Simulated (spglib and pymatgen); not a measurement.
Space group P6/mmm (No. 191); a = b = 5.1615 Å, c = 3.2066 Å, α = β = 90.00°, γ = 120.00°

```tsv
atom	site	symmetry	x	y	z
Ce	1a	6/mmm	0.0000	0.0000	0.0000
Cd	2d	-6m2	0.3333	0.6667	0.5000
```

Problem. Decompose the zone-centre vibrations into irreducible representations and say which are IR or Raman active.

Solution. Point group 6/mmm, 3 atoms in the primitive cell, 9 modes. Γ = B1g + E2g + 2A2u + 2E1u. Acoustic: A2u + E1u. IR active: A2u + E1u. Raman active: E2g. Silent: B1g. (Labels as in phonopy's character tables, standard setting.)

The structure is the DFT-relaxed one (GGA, GGA+U or r2SCAN) of Materials Project entry mp-866189. Worked out with spglib and pymatgen to 0.01 Å.
